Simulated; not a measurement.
Breaking a bond: HBr (cation, charge +1), lowest doublet found (which spin is the ground state isn't settled by this scan).

- CASSCF(7,5)/aug-cc-pVDZ

The active space was taken from AVAS on the full valence shells. The lowest solution found at each distance is kept, so the active orbitals can change their character along the curve. Natural occupation numbers of the active orbitals:

```json
[
 {"R / Å": "1.08", "occupations": "2.00 2.00 1.99 1.00 0.01"},
 {"R / Å": "1.19", "occupations": "2.00 2.00 1.99 1.00 0.02"},
 {"R / Å": "1.26", "occupations": "2.00 2.00 1.98 1.00 0.02"},
 {"R / Å": "1.31", "occupations": "2.00 2.00 1.98 1.00 0.02"},
 {"R / Å": "1.36", "occupations": "2.00 2.00 1.98 1.00 0.03"},
 {"R / Å": "1.43", "occupations": "2.00 2.00 1.97 1.00 0.03"},
 {"R / Å": "1.48", "occupations": "2.00 2.00 1.97 1.00 0.03"},
 {"R / Å": "1.54", "occupations": "2.00 2.00 1.96 1.00 0.04"},
 {"R / Å": "1.57", "occupations": "2.00 2.00 1.96 1.00 0.04"},
 {"R / Å": "1.63", "occupations": "2.00 2.00 1.95 1.00 0.05"},
 {"R / Å": "1.69", "occupations": "2.00 2.00 1.95 1.00 0.06"},
 {"R / Å": "1.79", "occupations": "2.00 2.00 1.93 1.00 0.07"},
 {"R / Å": "1.90", "occupations": "2.00 2.00 1.91 1.00 0.09"},
 {"R / Å": "2.05", "occupations": "2.00 2.00 1.88 1.00 0.12"},
 {"R / Å": "2.20", "occupations": "2.00 2.00 1.83 1.00 0.17"},
 {"R / Å": "2.43", "occupations": "2.00 2.00 1.75 1.00 0.25"},
 {"R / Å": "2.65", "occupations": "2.00 2.00 1.64 1.00 0.36"},
 {"R / Å": "2.95", "occupations": "2.00 2.00 1.47 1.00 0.53"},
 {"R / Å": "3.30", "occupations": "2.00 2.00 1.29 1.00 0.71"},
 {"R / Å": "3.75", "occupations": "2.00 2.00 1.15 1.00 0.85"},
 {"R / Å": "4.42", "occupations": "2.00 2.00 1.05 1.00 0.95"},
 {"R / Å": "5.13", "occupations": "2.00 2.00 1.02 1.00 0.98"}
]
```
